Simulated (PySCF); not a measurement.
Gas-phase reaction: 5 AlHCl2 = AlH3 + 4 AlCl2 + 2 HCl

Energies from PySCF, thermal terms from the rigid-rotor harmonic-oscillator model, ideal gas at 1 bar. † marks an energy on the PBE0/def2-TZVP geometry and frequencies; other levels use their own. CCSD(T) freezes the core. 6-31G* has spherical d functions here. Open shells (unrestricted): AlCl2 (multiplicity 2); the rest are closed-shell singlets. AlHCl2, AlH3: computed as isolated molecules; such fragments, hydroxides, amides, oligomers or adducts are transient or little studied in the gas. CCSD(T) isn't extrapolated to the basis-set limit; its ΔH°(298 K) is 843.9 kJ in def2-SVP and 832.0 kJ in def2-TZVPP. The harmonic model lacks anharmonicity and excited electronic states, which grow with temperature; levels with a mode under 35 cm⁻¹ are left out.

```json
[
 {"level": "CCSD(T)/def2-SVP†", "ΔE electronic, kJ": "851", "ΔH°(298 K), kJ": "844", "ΔS°(298 K), J/K": "297", "ΔG°(2000 K), kJ": "284"},
 {"level": "CCSD(T)/def2-TZVPP†", "ΔE electronic, kJ": "839", "ΔH°(298 K), kJ": "832", "ΔS°(298 K), J/K": "297", "ΔG°(2000 K), kJ": "272"},
 {"level": "HF/6-31G*", "ΔE electronic, kJ": "732", "ΔH°(298 K), kJ": "724", "ΔS°(298 K), J/K": "299", "ΔG°(2000 K), kJ": "157"},
 {"level": "HF/def2-TZVP†", "ΔE electronic, kJ": "718", "ΔH°(298 K), kJ": "711", "ΔS°(298 K), J/K": "297", "ΔG°(2000 K), kJ": "151"},
 {"level": "PBE0/def2-QZVP†", "ΔE electronic, kJ": "789", "ΔH°(298 K), kJ": "782", "ΔS°(298 K), J/K": "297", "ΔG°(2000 K), kJ": "222"},
 {"level": "PBE0/def2-TZVP", "ΔE electronic, kJ": "795", "ΔH°(298 K), kJ": "788", "ΔS°(298 K), J/K": "297", "ΔG°(2000 K), kJ": "228"},
 {"level": "LDA/def2-TZVP†", "ΔE electronic, kJ": "837", "ΔH°(298 K), kJ": "830", "ΔS°(298 K), J/K": "297", "ΔG°(2000 K), kJ": "270"}
]
```
ΔH° is lowest at HF/def2-TZVP† and highest at CCSD(T)/def2-SVP†. No reference value is set beside these.
